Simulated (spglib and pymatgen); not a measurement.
**YbP$_{5}$ structure problem**

```yaml
crystal:
  lattice:
    - [5.52402, 0.00000, 0.00000]
    - [0.00000, 16.65265, 0.00000]
    - [-1.31283, 0.00000, 5.45125]
  atoms:
    - { symbol: Yb, position: [0.11960, 0.49090, 0.02650] }
    - { symbol: Yb, position: [0.88040, 0.99090, 0.97350] }
    - { symbol: Yb, position: [0.42200, 0.26260, 0.98140] }
    - { symbol: Yb, position: [0.57800, 0.76260, 0.01860] }
    - { symbol: P, position: [0.83380, 0.67120, 0.70870] }
    - { symbol: P, position: [0.16620, 0.17120, 0.29130] }
    - { symbol: P, position: [0.78750, 0.13540, 0.26200] }
    - { symbol: P, position: [0.21250, 0.63540, 0.73800] }
    - { symbol: P, position: [0.79090, 0.32060, 0.42770] }
    - { symbol: P, position: [0.20910, 0.82060, 0.57230] }
    - { symbol: P, position: [0.87030, 0.25850, 0.78290] }
    - { symbol: P, position: [0.12970, 0.75850, 0.21710] }
    - { symbol: P, position: [0.77330, 0.13520, 0.65410] }
    - { symbol: P, position: [0.22670, 0.63520, 0.34590] }
    - { symbol: P, position: [0.28480, 0.93720, 0.41480] }
    - { symbol: P, position: [0.71520, 0.43720, 0.58520] }
    - { symbol: P, position: [0.37310, 0.12790, 0.65620] }
    - { symbol: P, position: [0.62690, 0.62790, 0.34380] }
    - { symbol: P, position: [0.67170, 0.50370, 0.23870] }
    - { symbol: P, position: [0.32830, 0.00370, 0.76130] }
    - { symbol: P, position: [0.34850, 0.40590, 0.65880] }
    - { symbol: P, position: [0.65150, 0.90590, 0.34120] }
    - { symbol: P, position: [0.16300, 0.33690, 0.34170] }
    - { symbol: P, position: [0.83700, 0.83690, 0.65830] }
```

Problem. Give the reciprocal lattice vectors (with 2π) and the volume of the Brillouin zone.

Solution. rows in 1/Å:
```
1.1374  0.0000  0.2739
0.0000  0.3773  0.0000
0.0000  0.0000  1.1526
```

Zone volume 0.4947 Å⁻³.

Problem. How many irreducible k-points remain of a Γ-centred 4×2×4 mesh, with time reversal?

Solution. 20 of 32.

Structure: Materials Project mp-571006, relaxed with DFT. By spglib and pymatgen, symprec 0.01 Å.
